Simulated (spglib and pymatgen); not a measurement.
Space group Pnma (No. 62); a = 7.4791 Å, b = 4.2518 Å, c = 8.9182 Å, α = 90.00°, β = 90.00°, γ = 90.00°

```tsv
atom	site	symmetry	x	y	z
Ca	4c	.m.	0.0458	0.2500	0.3188
Cd	4c	.m.	0.1378	0.2500	0.9380
Au	4c	.m.	0.2477	0.2500	0.6304
```

How many optical modes are there at Γ, of which symmetry, and which show in IR and Raman spectra?

Point group mmm, 12 atoms in the primitive cell, 36 modes. Γ = 6Ag + 3B1g + 6B2g + 3B3g + 3Au + 6B1u + 3B2u + 6B3u. Acoustic: B1u + B2u + B3u. IR active: 5B1u + 2B2u + 5B3u. Raman active: 6Ag + 3B1g + 6B2g + 3B3g. Silent: 3Au. (Labels as in phonopy's character tables, standard setting.)

State what symmetry allows for the dielectric, piezoelectric and elastic tensors.


| Item | Value |
|---|---|
| Point group | mmm |
| Centre of inversion | yes |
| Chiral (Sohncke) group | no |
| Spontaneous polarisation | forbidden |
| Dielectric tensor | 3 independent; non-zero ε11, ε22, ε33 |
| Piezoelectric tensor | all zero |
| Elastic tensor | 9 independent; non-zero C11, C12, C13, C22, C23, C33, C44, C55, C66 |

(Cartesian frame: a along x, b in the xy plane; Voigt indices.)

Coordinates from mp-569628 of the Materials Project (computed, not measured). Analysis: spglib and pymatgen, 0.01 Å.
